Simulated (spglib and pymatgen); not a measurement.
# Sr(SiPd)2 structure problem

An unreduced description of a crystal follows.

```cif
data_Pd2Si2Sr
_chemical_formula_sum 'Pd2 Si2 Sr1'
_space_group_name_H-M_alt 'P 1'
_space_group_IT_number 1
_cell_length_a 4.30435
_cell_length_b 5.85368
_cell_length_c 10.00035
_cell_angle_alpha 31.329
_cell_angle_beta 90.000
_cell_angle_gamma 111.572
loop_
_space_group_symop_operation_xyz
  'x, y, z'
loop_
_atom_site_label
_atom_site_type_symbol
_atom_site_fract_x
_atom_site_fract_y
_atom_site_fract_z
_atom_site_occupancy
Pd1 Pd 0.62342 0.75707 0.41482 1
Pd2 Pd 0.62342 0.75707 0.91482 1
Si1 Si 0.12342 0.75707 0.03843 1
Si2 Si 0.12342 0.75707 0.29121 1
Sr1 Sr 0.12342 0.75707 0.66482 1
```

Task: What is the symmetry of this crystal? Give space group, standard cell and sites.

Result: Tetragonal, point group 4/mmm, Pearson symbol tI10; the primitive cell holds 5 atoms. Sites, in one of the equivalent choices of origin:

Space group I4/mmm (No. 139); a = b = 4.304 Å, c = 10.000 Å, α = β = γ = 90.00°

```csv
atom,site,symmetry,x,y,z
Sr,2a,4/mmm,0.0000,0.0000,0.0000
Si,4e,4mm,0.0000,0.0000,0.3736
Pd,4d,-4m2,0.0000,0.5000,0.2500
```

Coordinates from mp-568402 of the Materials Project (computed, not measured). (spglib and pymatgen; tolerance 0.01 Å.)
